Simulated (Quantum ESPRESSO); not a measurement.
**Habitual settings against a tight run: BeSe (F-43m, 2 atoms in the cell)**

Self-consistent single point.

```yaml
crystal:
  lattice:
    - [-2.57570, 0.00000, 2.57570]
    - [0.00000, 2.57570, 2.57570]
    - [-2.57570, 2.57570, 0.00000]
  atoms:
    - { symbol: Be, position: [0.00000, 0.00000, 0.00000] }
    - { symbol: Se, position: [0.25000, 0.25000, 0.25000] }
```

Computed with PBE, SSSP 1.1.2 efficiency (PBE) pseudopotentials (plane waves; Quantum ESPRESSO 7.5).

Base settings: ecutwfc = 40 Ry; ecutrho = 320 Ry; occupations = smearing; smearing = gauss; degauss = 0.00147 Ry; potentials = {Be: be_pbe_v1.4.uspp.F.UPF, Se: Se_pbe_v1.uspp.F.UPF}; K_POINTS = automatic 8 8 8 0 0 0; conv_thr = 1e-10 Ry.

Tight run (finer mesh or higher cutoff; not a proven limit): ecutwfc: 40 Ry → 56 Ry; ecutrho: 320 Ry → 448 Ry; conv_thr: 1e-10 Ry → 7.3e-11 Ry; K_POINTS: automatic 8 8 8 0 0 0 → automatic 11 11 11 0 0 0. It gave top of the valence band (on the code's own zero) 5.39 eV; gap on the k-point mesh 2.69 eV; pressure 1.35 GPa.

Quick runs, as changes from the base:
- A: the base itself
- B: ecutwfc: 40 Ry → 20 Ry; ecutrho: 320 Ry → 100 Ry; smearing: gauss → cold; degauss: 0.00147 Ry → 0.036749 Ry; pseudopotentials: {Be: be_pbe_v1.4.uspp.F.UPF, Se: Se_pbe_v1.uspp.F.UPF} → {Be: be_lda_v1.4.uspp.F.UPF, Se: se_lda_v1.uspp.F.UPF}; K_POINTS: automatic 8 8 8 0 0 0 → automatic 4 4 4 1 1 1 [LDA (PZ)]
- C: ecutwfc: 40 Ry → 28 Ry; ecutrho: 320 Ry → 140 Ry; pseudopotentials: {Be: be_pbe_v1.4.uspp.F.UPF, Se: Se_pbe_v1.uspp.F.UPF} → {Be: be_lda_v1.4.uspp.F.UPF, Se: se_lda_v1.uspp.F.UPF}; K_POINTS: automatic 8 8 8 0 0 0 → automatic 4 4 4 0 0 0 [LDA (PZ)]
- D: K_POINTS: automatic 8 8 8 0 0 0 → automatic 4 4 4 0 0 0
- E: ecutwfc: 40 Ry → 24 Ry; ecutrho: 320 Ry → 120 Ry; pseudopotentials: {Be: be_pbe_v1.4.uspp.F.UPF, Se: Se_pbe_v1.uspp.F.UPF} → {Be: be_lda_v1.4.uspp.F.UPF, Se: se_lda_v1.uspp.F.UPF}; K_POINTS: automatic 8 8 8 0 0 0 → automatic 1 1 1 0 0 0 [LDA (PZ)]
- F: ecutwfc: 40 Ry → 32 Ry; ecutrho: 320 Ry → 256 Ry; smearing: gauss → mp; degauss: 0.00147 Ry → 0.0099958 Ry; K_POINTS: automatic 8 8 8 0 0 0 → automatic 6 6 6 0 0 0

Dashes: energy of B, C, E, another energy zero; gap of E, left out as unsure on this mesh or at this smearing.

Gaps are read on each run's own mesh, which may miss the band edges.

† marks runs with another functional, U, potentials or spin treatment: their distance from the tight run is not a convergence error alone.

The count of work is k-points × plane waves × bands × iterations; it is no time. 

The starting cell comes from a database of computed structures (which also holds hypothetical and non-ambient phases and stackings), without a prior relaxation at this level. Its lattice was rescaled by a random factor within 2.5 % of one.

```tsv
run	energy less tight (meV/atom)	pressure less tight (GPa)	gap on the mesh less tight (eV)	count of work / tight
A	2.0	-0.15	-0.053	0.31
B†	–	-47.24	0.603	0.039
C†	–	-9.54	-0.232	0.051
D	33.8	0.34	-0.066	0.086
E†	–	53.19	–	0.0064
F	30.6	-1.73	-0.055	0.13
```

The base run finds a smaller gap than the tight one, whose mesh may miss a band edge.

Among the runs at the tight run's level, the energy misses run from 2.0 to 33.8 meV/atom.
